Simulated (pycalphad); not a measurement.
Source of the numbers: pycalphad with the COST 507 light-alloy database (1999); pressure 1 atm. These are 1990s assessments: newer ones move some temperatures and phases. Diffusion is slow at the low end, where real alloys seldom reach equilibrium.

**Question.** How does the equilibrium phase assembly of Zn-0.64Cu (at.%) change on cooling from 577 °C to 27 °C?

**Answer.** 
```json
[
 {"T (°C)": "420.3", "phases above": "liquid", "phases below": "hcp (Zn) + liquid"},
 {"T (°C)": "420.2", "phases above": "hcp (Zn) + liquid", "phases below": "hcp (Zn)"},
 {"T (°C)": "204.7", "phases above": "hcp (Zn)", "phases below": "hcp + hcp (Zn)"}
]
```
Changes were sought between steps of 10 K, so a narrower field can be missed.

In Cu-Zn the hcp model also describes the ε phase near CuZn₄.
